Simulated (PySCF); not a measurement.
Gas-phase reaction: 2 GeH3F ⇌ 2 GeH3 + F2

Computed with PySCF (xtb for GFN2) and rigid-rotor harmonic-oscillator thermochemistry at 1 bar. † marks an energy on the PBE0/def2-TZVP geometry and frequencies; other levels use their own. CCSD(T) freezes the core. 6-31G* has spherical d functions here. Open shells (unrestricted): GeH3 (multiplicity 2); the rest are closed-shell singlets. GFN2 has no spin-polarisation term. B3LYP is the form with VWN-RPA correlation. Ge: all electrons, no relativistic terms. GeH3: computed as isolated molecules; such fragments, hydroxides, amides, oligomers or adducts are transient or little studied in the gas. CCSD(T) isn't extrapolated to the basis-set limit; its ΔH°(298 K) is 867.0 kJ in def2-SVP and 899.6 kJ in def2-TZVPP. The harmonic model lacks anharmonicity and excited electronic states, which grow with temperature; levels with a mode under 35 cm⁻¹ are left out.

ΔH° and ΔS° at 298 K: B3LYP/6-31G* 841 kJ, 158 J/K; B3LYP/def2-TZVP† 879 kJ, 157 J/K; CCSD(T)/def2-SVP† 867 kJ, 157 J/K; GFN2-xTB 890 kJ, 152 J/K; HF/6-31G* 853 kJ, 159 J/K; HF/def2-TZVP† 889 kJ, 157 J/K.

### Question
With the heat capacities included, give log10 K (1 bar) at 600, 1000, 1400, 2000, 2500 K from B3LYP/6-31G*, B3LYP/def2-TZVP†, CCSD(T)/def2-SVP†, GFN2-xTB, HF/6-31G*, HF/def2-TZVP†.

### Answer
| T (K) | B3LYP/6-31G* | B3LYP/def2-TZVP† | CCSD(T)/def2-SVP† | GFN2-xTB | HF/6-31G* | HF/def2-TZVP† |
|---|---|---|---|---|---|---|
| 600 | -64.9 | -68.3 | -67.2 | -69.5 | -65.9 | -69.1 |
| 1000 | -35.6 | -37.7 | -37.0 | -38.6 | -36.2 | -38.2 |
| 1400 | -23.2 | -24.6 | -24.2 | -25.4 | -23.5 | -25.0 |
| 2000 | -13.8 | -14.9 | -14.6 | -15.5 | -14.1 | -15.1 |
| 2500 | -9.5 | -10.4 | -10.1 | -10.9 | -9.7 | -10.6 |
